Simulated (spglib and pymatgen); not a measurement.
This cell was written in a non-standard basis with a shifted origin.

```
CELL_PARAMETERS angstrom
      8.76583     2.85058     0.00000
      8.76583    -2.85058     0.00000
     11.47406    -2.85058    -6.97786
ATOMIC_POSITIONS crystal
  H  0.59415 0.15499 0.95001
  H  0.58035 0.62829 0.40831
  H  0.05885 0.88449 0.17601
  H  0.10335 0.64579 0.95001
  H  0.71095 0.46759 0.24501
  H  0.17295 0.56329 0.61131
  H  0.35415 0.35049 0.45991
  H  0.03495 0.17369 0.40831
  H  0.21615 0.96089 0.25691
  H  0.19455 0.26209 0.43411
  H  0.96355 0.49309 0.93411
  H  0.28575 0.87839 0.91821
  H  0.80875 0.89589 0.45991
  H  0.33025 0.63969 0.69221
  H  0.95745 0.23959 0.71951
  H  0.67815 0.05659 0.62321
  H  0.69455 0.76209 0.43411
  H  0.79495 0.36919 0.91821
  H  0.42555 0.03109 0.93411
  H  0.43165 0.28459 0.14871
  Mg 0.27005 0.28399 0.98771
  Mg 0.45225 0.50439 0.43411
  Mg 0.93685 0.01979 0.43411
  Mg 0.11905 0.24019 0.88051
  Mg 0.02055 0.56999 0.45221
  Mg 0.36855 0.95419 0.41601
  Sr 0.57785 0.42459 0.15491
  Sr 0.81125 0.09959 0.71331
  Sr 0.47555 0.73189 0.74531
  Sr 0.91355 0.79229 0.12291
```

Question: Reduce this cell to its standard setting and name the space group.

Answer: Monoclinic, point group 2/m, Pearson symbol mS60; the primitive cell holds 30 atoms. Sites, in one of the equivalent choices of origin:

Space group C2/m (No. 12); a = 17.532 Å, b = 5.701 Å, c = 7.485 Å, α = 90.00°, β = 111.21°, γ = 90.00°

```tsv
atom	site	symmetry	x	y	z
Sr	4i	m	0.2810	0.0000	0.6888
Sr	4i	m	0.3833	0.0000	0.2792
Mg	4i	m	0.0755	0.0000	0.4464
Mg	4i	m	0.1740	0.0000	0.0181
Mg	4g	2	0.0000	0.2577	0.0000
H	8j	1	0.1131	0.2727	0.0258
H	8j	1	0.1542	0.2454	0.4841
H	4i	m	0.0216	0.0000	0.1772
H	4i	m	0.1357	0.0000	0.7419
H	4i	m	0.2371	0.0000	0.2854
H	4i	m	0.0164	0.5000	0.1891
H	4h	2	0.5000	0.2690	0.5000
H	4e	-1	0.2500	0.2500	0.0000
```

The structure is the DFT-relaxed one (GGA, GGA+U or r2SCAN) of Materials Project entry mp-707440. Analysis: spglib and pymatgen, 0.01 Å.
